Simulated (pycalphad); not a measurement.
All values are pycalphad results on the COST 507 light-alloy database (1999) (1 atm), not direct measurements. The data set is of 1999 and partly superseded. Phase fractions are per mole of atoms.

Alloy Al-15.05Mg (at.%). At 860 K the liquid holds 15.2 and the fcc solid 5.04 at.% Mg; the final invariant liquid holds 36.2 at.%.

### Question
Use the Scheil equation x_L = x₀ f_L^(k−1) with a constant partition coefficient to estimate the liquid left at the invariant point, and compare with a stepwise Scheil-Gulliver run on the full database.

### Answer
k = 0.33, so f_L = (36.2/15.05)^(1/(k − 1)) ≈ 0.27. The stepwise run (steps of 2 K), in which k changes along the path, leaves 0.24 at 724 K.
